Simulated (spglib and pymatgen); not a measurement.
Space group C2/m (No. 12); a = 11.2014 Å, b = 3.3286 Å, c = 5.5785 Å, α = γ = 90.00°, β = 109.23°

```tsv
atom	site	symmetry	x	y	z
Lu	4i	m	0.1160	0.5000	0.3173
Mo	4i	m	0.3522	0.5000	0.1328
C	4i	m	0.2701	0.0000	0.2482
C	2a	2/m	0.0000	0.0000	0.0000
```

Task: Which reflections appear in the electron diffraction pattern down [112]?

Result: one of each Friedel pair, out to 0.93 1/Å (kinematic intensities, thin crystal, no double diffraction; above 0.5 % of the strongest):

```
hkl      g (1/Å)  d (Å)  I (%)
-------  -------  -----  -----
2 0 -1     0.219  4.557    2.6
1 -1 0     0.315  3.175    1.4
1 1 -1     0.351  2.847    0.6
3 -1 -1    0.414  2.416    100
4 0 -2     0.439  2.279     23
2 -2 0     0.630  1.588    0.6
0 2 -1     0.630  1.587    0.6
5 1 -3     0.679  1.473     17
4 -2 -1    0.702  1.425    5.7
2 2 -2     0.703  1.423     20
7 -1 -3    0.777  1.286     13
6 -2 -2    0.828  1.208     22
4 2 -3     0.829  1.207    0.8
8 0 -4     0.878  1.139    2.5
7 1 -4     0.880  1.137    2.3
1 -3 1     0.932  1.073     17
```

Coordinates from mp-973756 of the Materials Project (computed, not measured). (spglib and pymatgen; tolerance 0.01 Å.)
